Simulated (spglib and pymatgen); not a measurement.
# NaInH8(NF3)2: a form to analyse

A powder of NaInH$_{8}$(NF$_{3}$)$_{2}$ is cubic.

Simulated powder pattern, Co Kα, λ = 1.79026 Å (kinematic, ideal powder, no thermal factors, no anomalous dispersion; the 18 strongest lines at most, above 1 %, up to 2θ = 90°):

```json
[
 {"2θ (°)": "20.37", "I/Imax (%)": "88"},
 {"2θ (°)": "23.56", "I/Imax (%)": "100"},
 {"2θ (°)": "33.57", "I/Imax (%)": "76"},
 {"2θ (°)": "39.59", "I/Imax (%)": "45"},
 {"2θ (°)": "48.21", "I/Imax (%)": "59"},
 {"2θ (°)": "52.85", "I/Imax (%)": "14"},
 {"2θ (°)": "54.34", "I/Imax (%)": "50"},
 {"2θ (°)": "60.02", "I/Imax (%)": "25"},
 {"2θ (°)": "64.08", "I/Imax (%)": "17"},
 {"2θ (°)": "70.56", "I/Imax (%)": "33"},
 {"2θ (°)": "74.32", "I/Imax (%)": "17"},
 {"2θ (°)": "75.55", "I/Imax (%)": "23"},
 {"2θ (°)": "80.44", "I/Imax (%)": "11"},
 {"2θ (°)": "84.06", "I/Imax (%)": "4.8"}
]
```

Question: Assign Miller indices and find the cell.

Answer: With 1/d² = (h² + k² + l²)/a², the values of sin²θ stand in the ratios 3 : 4 : 8 : 11 : 16 : 19 : 20 : 24 : 27 : 32 : 35 : 36 : 40 : 43. Centring F, a = 8.7674 Å, b = 8.7674 Å, c = 8.7674 Å, α = 90.00°, β = 90.00°, γ = 90.00°. Lines: 20.37° (111), 23.56° (200), 33.57° (220), 39.59° (311), 48.21° (400), 52.85° (331), 54.34° (420), 60.02° (422), 64.08° (511)+(333), 70.56° (440), 74.32° (531), 75.55° (442)+(600), 80.44° (620), 84.06° (533). The structure behind the pattern has space group Fm-3m (No. 225); the lines alone need not fix it.

The structure is the DFT-relaxed one (GGA, GGA+U or r2SCAN) of Materials Project entry mp-643394. By spglib and pymatgen, symprec 0.01 Å.
